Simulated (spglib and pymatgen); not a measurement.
A powder of Tm4MgRh is cubic.

Simulated powder pattern, Co Kα, λ = 1.79026 Å (kinematic, ideal powder, no thermal factors, no anomalous dispersion; the 18 strongest lines at most, above 1 %, up to 2θ = 90°):

```csv
2θ (°),I/Imax (%)
13.20,22
15.25,7.9
33.62,48
37.93,58
40.33,100
44.08,31
46.22,5.4
46.91,5.0
51.57,5.4
56.56,11
57.16,6.1
61.27,9.7
65.78,15
68.52,53
70.13,14
82.61,13
85.15,10.0
86.67,12
```

Q: What lattice and cell parameters give these lines?

A: Centring F, a = b = c = 13.493 Å, α = β = γ = 90.00°. Lines: 13.20° (111), 15.25° (200), 33.62° (331), 37.93° (422), 40.33° (511)+(333), 44.08° (440), 46.22° (531), 46.91° (600)+(442), 51.57° (533), 56.56° (551)+(711), 57.16° (640), 61.27° (553)+(731), 65.78° (733), 68.52° (660)+(822), 70.13° (555)+(751), 82.61° (933)+(755), 85.15° (10 2 0)+(862), 86.67° (951)+(773). The structure behind the pattern has space group F-43m (No. 216); the lines alone need not fix it.

Coordinates from mp-1208049 of the Materials Project (computed, not measured). Worked out with spglib and pymatgen to 0.01 Å.
